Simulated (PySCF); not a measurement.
Gas-phase reaction: 2 BBr3 + 2 O ⇌ 3 Br2 + B2O2

Computed with PySCF (xtb for GFN2) and rigid-rotor harmonic-oscillator thermochemistry at 1 bar. † marks an energy on the PBE0/def2-TZVP geometry and frequencies; other levels use their own. CCSD(T) freezes the core. 6-31G* has spherical d functions here. Open shells (unrestricted): O (multiplicity 3, electronic degeneracy 9); the rest are closed-shell singlets. GFN2 has no spin-polarisation term. Spin-orbit splitting is ignored; it lowers the true energy and changes the entropy of O. B3LYP is the form with VWN-RPA correlation. Br: all electrons, no relativistic terms. CCSD(T) isn't extrapolated to the basis-set limit; its ΔH°(298 K) is -341.5 kJ in def2-SVP and -372.8 kJ in def2-TZVPP. The harmonic model lacks anharmonicity and excited electronic states, which grow with temperature; levels with a mode under 35 cm⁻¹ are left out. Warning, large T1 diagnostic: B2O2 (CCSD(T)/def2-TZVPP†).

```json
[
 {"level": "B3LYP/6-31G*", "ΔE electronic, kJ": "-472", "ΔH°(298 K), kJ": "-462", "ΔS°(298 K), J/K": "12", "ΔG°(1600 K), kJ": "-461"},
 {"level": "CCSD(T)/def2-TZVPP†", "ΔE electronic, kJ": "-383", "ΔH°(298 K), kJ": "-373", "ΔS°(298 K), J/K": "11", "ΔG°(1600 K), kJ": "-371"},
 {"level": "GFN2-xTB", "ΔE electronic, kJ": "-1416", "ΔH°(298 K), kJ": "-1404", "ΔS°(298 K), J/K": "12", "ΔG°(1600 K), kJ": "-1403"},
 {"level": "PBE/def2-SVP", "ΔE electronic, kJ": "-503", "ΔH°(298 K), kJ": "-494", "ΔS°(298 K), J/K": "12", "ΔG°(1600 K), kJ": "-494"},
 {"level": "PBE/def2-TZVP†", "ΔE electronic, kJ": "-524", "ΔH°(298 K), kJ": "-515", "ΔS°(298 K), J/K": "11", "ΔG°(1600 K), kJ": "-513"},
 {"level": "ωB97X-V/def2-TZVP†", "ΔE electronic, kJ": "-423", "ΔH°(298 K), kJ": "-414", "ΔS°(298 K), J/K": "11", "ΔG°(1600 K), kJ": "-412"}
]
```
ΔH° is lowest at GFN2-xTB and highest at CCSD(T)/def2-TZVPP†. No reference value is set beside these.
